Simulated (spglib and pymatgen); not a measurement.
A powder of La6Co13Sn is tetragonal.

Simulated powder pattern, Cu Kα, λ = 1.54184 Å (kinematic, ideal powder, no thermal factors, no anomalous dispersion; the 18 strongest lines at most, above 1 %, up to 2θ = 90°):

| 2θ (°) | I/Imax (%) |
|---|---|
| 7.68 | 91 |
| 27.34 | 87 |
| 28.03 | 30 |
| 31.40 | 30 |
| 31.52 | 71 |
| 32.21 | 48 |
| 34.92 | 32 |
| 35.22 | 100 |
| 38.43 | 50 |
| 38.64 | 27 |
| 42.59 | 28 |
| 43.37 | 64 |
| 46.64 | 48 |
| 50.66 | 27 |
| 53.86 | 26 |
| 55.69 | 27 |
| 58.19 | 28 |
| 67.81 | 36 |

What lattice and cell parameters give these lines?

Centring I, a = b = 8.0580 Å, c = 23.0281 Å, α = β = γ = 90.00°. Lines: 7.68° (002), 27.34° (213), 28.03° (116), 31.40° (220), 31.52° (215), 32.21° (206), 34.92° (118), 35.22° (310), 38.43° (208), 38.64° (314), 42.59° (316), 43.37° (219), 46.64° (411), 50.66° (420), 53.86° (336), 55.69° (408), 58.19° (338), 67.81° (3 1 14)+(530). The structure behind the pattern has space group I4/mcm (No. 140); the lines alone need not fix it.

The structure is the DFT-relaxed one (GGA, GGA+U or r2SCAN) of Materials Project entry mp-1199127. Analysis: spglib and pymatgen, 0.01 Å.
